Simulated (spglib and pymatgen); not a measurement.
## ZrNbAl6 in P4/mmm

Space group P4/mmm (No. 123); a = b = 3.8829 Å, c = 8.8009 Å, α = β = γ = 90.00°

| atom | site | symmetry | x | y | z |
|---|---|---|---|---|---|
| Zr | 1d | 4/mmm | 0.5000 | 0.5000 | 0.5000 |
| Al | 1c | 4/mmm | 0.5000 | 0.5000 | 0.0000 |
| Al | 1b | 4/mmm | 0.0000 | 0.0000 | 0.5000 |
| Al | 4i | 2mm. | 0.0000 | 0.5000 | 0.2440 |
| Nb | 1a | 4/mmm | 0.0000 | 0.0000 | 0.0000 |

In a 2×2×2 supercell of the conventional cell, repeated periodically, the Zr atom at (0.5000, 0.5000, 0.5000) of the first cell is removed; no atom relaxes.

Q: What space group results, and how do the sites split?

A: Tetragonal, point group 4/mmm (order 16, from 16), Pearson symbol tP63. (No energy is implied.) Sites in one of the equivalent settings:

Space group P4/mmm (No. 123); a = 7.7659 Å, b = 7.7659 Å, c = 17.6018 Å, α = 90.00°, β = 90.00°, γ = 90.00°

```csv
atom,site,symmetry,x,y,z
Zr,1b,4/mmm,0.0000,0.0000,0.5000
Zr,2f,mmm.,0.0000,0.5000,0.0000
Zr,2e,mmm.,0.0000,0.5000,0.5000
Zr,1c,4/mmm,0.5000,0.5000,0.0000
Zr,1d,4/mmm,0.5000,0.5000,0.5000
Al,2g,4mm,0.0000,0.0000,0.2500
Al,4i,2mm.,0.0000,0.5000,0.2500
Al,2h,4mm,0.5000,0.5000,0.2500
Al,4j,m.2m,0.2500,0.2500,0.0000
Al,4k,m.2m,0.2500,0.2500,0.5000
Al,8s,.m.,0.0000,0.2500,0.1280
Al,8s,.m.,0.0000,0.2500,0.3720
Al,8t,.m.,0.2500,0.5000,0.1280
Al,8t,.m.,0.2500,0.5000,0.3720
Nb,8r,..m,0.2500,0.2500,0.2500
```

The structure is the DFT-relaxed one (GGA, GGA+U or r2SCAN) of Materials Project entry mp-1215216. (spglib and pymatgen; tolerance 0.01 Å.)
